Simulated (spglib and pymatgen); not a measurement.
Space group P2₁/c (No. 14); a = 6.896 Å, b = 9.167 Å, c = 7.349 Å, α = γ = 90.00°, β = 113.96°

```tsv
atom	site	symmetry	x	y	z
Sr	4e	1	0.2500	0.5784	0.2425
Ti	4e	1	0.2533	0.2541	0.4857
Ge	4e	1	0.2475	0.9364	0.2464
O	4e	1	0.5594	0.3147	0.0883
O	4e	1	0.3475	0.0422	0.1008
O	4e	1	0.0500	0.8161	0.0843
O	4e	1	0.2551	0.3083	0.2520
O	4e	1	0.1535	0.0459	0.3941
```

Question: List all atoms of the conventional cell.

Answer: 32 atoms, in fractional coordinates:

```json
[
 {"atom": "Sr", "x": "0.2500", "y": "0.5784", "z": "0.2425"},
 {"atom": "Sr", "x": "0.2500", "y": "0.9216", "z": "0.7425"},
 {"atom": "Sr", "x": "0.7500", "y": "0.0784", "z": "0.2575"},
 {"atom": "Sr", "x": "0.7500", "y": "0.4216", "z": "0.7575"},
 {"atom": "Ti", "x": "0.2533", "y": "0.2459", "z": "0.9857"},
 {"atom": "Ti", "x": "0.2533", "y": "0.2541", "z": "0.4857"},
 {"atom": "Ti", "x": "0.7467", "y": "0.7459", "z": "0.5143"},
 {"atom": "Ti", "x": "0.7467", "y": "0.7541", "z": "0.0143"},
 {"atom": "Ge", "x": "0.2475", "y": "0.5636", "z": "0.7464"},
 {"atom": "Ge", "x": "0.2475", "y": "0.9364", "z": "0.2464"},
 {"atom": "Ge", "x": "0.7525", "y": "0.0636", "z": "0.7536"},
 {"atom": "Ge", "x": "0.7525", "y": "0.4364", "z": "0.2536"},
 {"atom": "O", "x": "0.4406", "y": "0.6853", "z": "0.9117"},
 {"atom": "O", "x": "0.4406", "y": "0.8147", "z": "0.4117"},
 {"atom": "O", "x": "0.5594", "y": "0.1853", "z": "0.5883"},
 {"atom": "O", "x": "0.5594", "y": "0.3147", "z": "0.0883"},
 {"atom": "O", "x": "0.3475", "y": "0.0422", "z": "0.1008"},
 {"atom": "O", "x": "0.3475", "y": "0.4578", "z": "0.6008"},
 {"atom": "O", "x": "0.6525", "y": "0.5422", "z": "0.3992"},
 {"atom": "O", "x": "0.6525", "y": "0.9578", "z": "0.8992"},
 {"atom": "O", "x": "0.0500", "y": "0.6839", "z": "0.5843"},
 {"atom": "O", "x": "0.0500", "y": "0.8161", "z": "0.0843"},
 {"atom": "O", "x": "0.9500", "y": "0.1839", "z": "0.9157"},
 {"atom": "O", "x": "0.9500", "y": "0.3161", "z": "0.4157"},
 {"atom": "O", "x": "0.2551", "y": "0.1917", "z": "0.7520"},
 {"atom": "O", "x": "0.2551", "y": "0.3083", "z": "0.2520"},
 {"atom": "O", "x": "0.7449", "y": "0.6917", "z": "0.7480"},
 {"atom": "O", "x": "0.7449", "y": "0.8083", "z": "0.2480"},
 {"atom": "O", "x": "0.1535", "y": "0.0459", "z": "0.3941"},
 {"atom": "O", "x": "0.1535", "y": "0.4541", "z": "0.8941"},
 {"atom": "O", "x": "0.8465", "y": "0.5459", "z": "0.1059"},
 {"atom": "O", "x": "0.8465", "y": "0.9541", "z": "0.6059"}
]
```

Coordinates from mp-559957 of the Materials Project (computed, not measured). (spglib and pymatgen; tolerance 0.01 Å.)
